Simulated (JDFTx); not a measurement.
An input for a modified build of JDFTx (YHg(100), linear PCM (GLSSA13), water, 1 M NaCl; bohr, hartree) and the course of its log:

```
lattice \
  7.0037785521 0.0000000000 0.0000000000 \
  0.0000000000 7.0037785521 0.0000000000 \
  0.0000000000 0.0000000000 44.2195913162
coords-type Lattice
ion Hg 0.0000000000 0.0000000000 -0.0791931620 0
ion Hg 0.0000000000 0.0000000000 0.0791931620 0
ion Y 0.5000000000 0.5000000000 -0.1546261285 0
ion Y 0.5000000000 0.5000000000 0.0000000000 0
ion Y 0.5000000000 0.5000000000 0.1546261285 0
ion-species pseudo/hg_pbe_v1.upf
ion-species pseudo/y_pbe_v1.4.upf
elec-cutoff 20 100
elec-ex-corr gga-PBE
coulomb-interaction Slab 001
coulomb-truncation-embed 0 0 0
kpoint-folding 6 6 1
elec-smearing Fermi 0.01
elec-n-bands 40
electronic-scf nIterations 100 energyDiffThreshold 1e-08
fluid LinearPCM
pcm-variant GLSSA13
fluid-solvent H2O
fluid-cation Na+ 1
fluid-anion Cl- 1
fluid-minimize nIterations 400 knormThreshold 1e-12
wavefunction read vac.wfns
elec-initial-eigenvals vac.eigenvals
dump-name f0.$VAR
dump End State Ecomponents EigStats BandEigs Forces ElecDensity IonicPositions Fillings Kpoints Dtot FluidDebug BoundCharge FluidDensity
```

```
[one cycle in 5 is shown, and the last three; fluid-solver lines are left out]
	FillingsUpdate:  mu: -0.103978534  nElectrons: 57.000000
SCF: Cycle:  0   F: -202.082156033631662   dF: -1.128e-03   |Residual|: 7.073e-03   |deigs|: 3.752e-04
	FillingsUpdate:  mu: -0.081522505  nElectrons: 57.000000
SCF: Cycle:  5   F: -202.087301557236458   dF: +3.312e-04   |Residual|: 4.729e-03   |deigs|: 1.554e-03
	FillingsUpdate:  mu: -0.060665769  nElectrons: 57.000000
SCF: Cycle: 10   F: -202.087684604753065   dF: +2.955e-03   |Residual|: 1.151e-02   |deigs|: 5.303e-03
	FillingsUpdate:  mu: -0.071759052  nElectrons: 57.000000
SCF: Cycle: 15   F: -202.086746680341321   dF: -1.798e-04   |Residual|: 1.476e-02   |deigs|: 9.388e-04
	FillingsUpdate:  mu: -0.050249009  nElectrons: 57.000000
SCF: Cycle: 20   F: -202.082939158550403   dF: -1.845e-02   |Residual|: 1.137e-02   |deigs|: 6.834e-03
	FillingsUpdate:  mu: -0.061554373  nElectrons: 57.000000
SCF: Cycle: 25   F: -202.092302767366448   dF: -3.660e-03   |Residual|: 3.888e-03   |deigs|: 9.069e-03
	FillingsUpdate:  mu: -0.057083365  nElectrons: 57.000000
SCF: Cycle: 30   F: -202.092888454922843   dF: -3.453e-04   |Residual|: 3.990e-03   |deigs|: 5.094e-04
	FillingsUpdate:  mu: -0.055005829  nElectrons: 57.000000
SCF: Cycle: 35   F: -202.092000707256545   dF: +1.204e-04   |Residual|: 4.561e-03   |deigs|: 1.931e-04
	FillingsUpdate:  mu: -0.056901611  nElectrons: 57.000000
SCF: Cycle: 40   F: -202.091156463192789   dF: -7.138e-05   |Residual|: 4.905e-03   |deigs|: 4.859e-04
	FillingsUpdate:  mu: -0.059943995  nElectrons: 57.000000
SCF: Cycle: 45   F: -202.092710652647014   dF: -2.281e-04   |Residual|: 2.951e-03   |deigs|: 1.212e-03
	FillingsUpdate:  mu: -0.056733651  nElectrons: 57.000000
SCF: Cycle: 50   F: -202.094226594816405   dF: -1.000e-03   |Residual|: 4.250e-03   |deigs|: 6.394e-03
	FillingsUpdate:  mu: -0.060444651  nElectrons: 57.000000
SCF: Cycle: 55   F: -202.091427047562036   dF: +9.646e-04   |Residual|: 5.311e-03   |deigs|: 1.675e-03
	FillingsUpdate:  mu: -0.049095724  nElectrons: 57.000000
SCF: Cycle: 60   F: -202.085526537306379   dF: +5.021e-03   |Residual|: 1.160e-02   |deigs|: 5.029e-03
	FillingsUpdate:  mu: -0.052254039  nElectrons: 57.000000
SCF: Cycle: 65   F: -202.092885330567100   dF: +9.624e-04   |Residual|: 4.764e-03   |deigs|: 1.516e-03
	FillingsUpdate:  mu: -0.045261230  nElectrons: 57.000000
SCF: Cycle: 70   F: -202.085548184808999   dF: +4.898e-03   |Residual|: 1.004e-02   |deigs|: 3.098e-03
	FillingsUpdate:  mu: -0.036581881  nElectrons: 57.000000
SCF: Cycle: 75   F: -202.082516188811240   dF: -2.502e-01   |Residual|: 1.192e-02   |deigs|: 1.467e-02
	FillingsUpdate:  mu: -0.029342749  nElectrons: 57.000000
SCF: Cycle: 80   F: -202.071006836369804   dF: +2.080e-02   |Residual|: 1.377e-02   |deigs|: 1.274e-02
	FillingsUpdate:  mu: -0.044276811  nElectrons: 57.000000
SCF: Cycle: 85   F: -202.075457411977624   dF: +1.410e-02   |Residual|: 1.321e-02   |deigs|: 5.914e-03
	FillingsUpdate:  mu: -0.036269697  nElectrons: 57.000000
SCF: Cycle: 90   F: -202.088954250598249   dF: +3.216e-03   |Residual|: 7.577e-03   |deigs|: 5.666e-03
	FillingsUpdate:  mu: -0.048547399  nElectrons: 57.000000
SCF: Cycle: 95   F: -202.095048625391570   dF: -3.309e-04   |Residual|: 3.825e-03   |deigs|: 1.645e-03
	FillingsUpdate:  mu: -0.042294288  nElectrons: 57.000000
SCF: Cycle: 97   F: -202.092242395188919   dF: +2.315e-03   |Residual|: 7.117e-03   |deigs|: 4.846e-03
	FillingsUpdate:  mu: -0.043804018  nElectrons: 57.000000
SCF: Cycle: 98   F: -202.093417775203790   dF: -1.175e-03   |Residual|: 5.106e-03   |deigs|: 1.933e-03
	FillingsUpdate:  mu: -0.050216156  nElectrons: 57.000000
SCF: Cycle: 99   F: -202.093963551392193   dF: -5.458e-04   |Residual|: 5.901e-03   |deigs|: 7.324e-03
SCF: None of the convergence criteria satisfied after 100 iterations.
IonicMinimize: Iter:   0  F: -202.093963551392193  |grad|_K:  0.000e+00
IonicMinimize: Converged (|grad|_K<1.000000e-04).
```

This run gave no converged result. The electronic loop ended without meeting its threshold, so the last energy, levels and forces aren't results.
